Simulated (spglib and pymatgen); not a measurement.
Space group P4/nmm, origin choice 1 (No. 129); a = b = 3.8923 Å, c = 8.0263 Å, α = β = γ = 90.00°

```
atom  site  symmetry       x       y       z
----  ----  --------  ------  ------  ------
Gd      2c       4mm  0.5000  0.0000  0.2742
S       2a      -4m2  0.0000  0.0000  0.0000
S       2c       4mm  0.0000  0.5000  0.3671
```

Q: How many optical modes are there at Γ, of which symmetry, and which show in IR and Raman spectra?

A: Point group 4/mmm, 6 atoms in the primitive cell, 18 modes. Γ = 2A1g + B1g + 3Eg + 3A2u + 3Eu. Acoustic: A2u + Eu. IR active: 2A2u + 2Eu. Raman active: 2A1g + B1g + 3Eg. Silent: none. (Labels as in phonopy's character tables, standard setting.)

Coordinates from mp-1018706 of the Materials Project (computed, not measured). Worked out with spglib and pymatgen to 0.01 Å.
